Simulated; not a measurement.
Input and output of a zone-centre phonon calculation for a sheet of AgF (2 atoms in the cell).

Method: PBE (plane waves, PAW).

```yaml
crystal:
  lattice:
    - [3.35066, 0.00000, 0.00000]
    - [-1.67533, 2.90176, 0.00000]
    - [0.00000, 0.00000, 14.00000]
  atoms:
    - { symbol: Ag, position: [0.66667, 0.33333, 0.50000] }
    - { symbol: F, position: [0.33333, 0.66667, 0.50000] }
```

Reference input (self-consistent single point, DFT, PBE, plane waves, default PAW files): kpoints.mp_grid.grid = 6 6 1; hamiltonian.xc = pbe; hamiltonian.pseudopotentials = {kind: paw} (the program's default PAW files); scf.occupations.method = cold; scf.occupations.width = 0.01 Ry. This run's input differs from it in these lines:

```diff
@@ -19,6 +19,6 @@
     width: 0.01 Ry
-output:
-  forces: true
-  eigenvalues: true
-  stress: true
+  convergence:
+    dr2_threshold: 1.0e-04 eV
+phonons:
+  method: dfpt
```

Log, with long lists cut:

```
SCF iter   1: F=—  HF=-8396.018529 eV  |F-HF|=—  |Δ(HF+E_count)|=         —  Δρ=3.32e-3  dr2=2.17e-2  ethr=1.77e-3  ⟨swp⟩=4.9  Hψ=1066  notcnv=0
all-band conjugate gradients solve this SCF's bands
preconditioner: auto → LDOS
SCF iter   2: F=—  HF=-8396.019607 eV  |F-HF|=—  |Δ(HF+E_count)|=   1.08e-3  S|Δr|=    0.00e0  Δρ=2.84e-3  dr2=6.76e-3  ethr=8.34e-5  ⟨swp⟩=2.0  Hψ=494  notcnv=0
   [... lines left out ...]
SCF iter   4: F=—  HF=-8396.018442 eV  |F-HF|=—  |Δ(HF+E_count)|=   1.45e-4  S|Δr|=    0.00e0  Δρ=1.01e-4  dr2=8.08e-6  ethr=1.72e-6  ⟨swp⟩=3.0  Hψ=388  notcnv=0
SCF iter   5: F=-8396.018456 eV  HF=-8396.018454 eV  |F-HF|=2.41e-6  |Δ(HF+E_count)|=   1.19e-5  S|Δr|=    0.00e0  Δρ=2.69e-5  dr2=9.11e-7  ethr=3.11e-8  ⟨swp⟩=13.2  Hψ=1799  notcnv=0
solved again in the potential of the output density, not every published eigenvalue holds within its bar: 17 eigenvalues moved, the lowest at band 15 …
SCF 1 converged in 5 iterations: F = -8396.018456 eV  dr2 = 9.11e-7
the response reads at least the filled bands of the reference SCF and the lowest empty band at each k-point, and that SCF's band table does not vouch for those …
DFPT response loops at Γ: preconditioner auto → none (partly filled bands, converged f_vac=0.748); β = 0.50; Broyden in place of MSR1
Stability not checked (fill_not_monotonic)
Free energy (F): -8396.018456 eV
Internal energy: -8396.017250 eV  (E = F + TS)
E sigma→0 (E₀):  -8396.018054 eV
Entropy (-TS):   -0.001206 eV (-0.603 meV/atom)
   [... lines left out ...]
Fermi energy:    -0.431814 eV
   [... lines left out ...]
  ASR residual: 2.548e-2 → 0.000e0 eV/Å²; symmetrization residual: 2.736e-5 eV/Å²
  ASR residual per site (eV/Å²): 2.55e-2 2.52e-2
  Γ frequencies (cm⁻¹): -288.64 0.00 0.00 0.00 506.03 506.03
  non-analytic LO–TO correction: not included (Born effective charges unavailable; polar crystals: no LO–TO splitting at Γ)
```

The run converged in 5 iterations. 

Summary of the result:
Free energy E − TS (on the zero of these files): -8396.0185 eV
Fermi level (on the code's own zero): -0.43 eV
Zone-centre frequencies (cm⁻¹; negative means imaginary): -289, 0, 0, 0, 506, 506

The starting cell was generated: these elements placed on a structure prototype, without a prior relaxation; it need not be a known phase or ordering of this composition. Its lattice was rescaled in the plane by a random factor within 2.5 % of one.

Keys are those of the program.
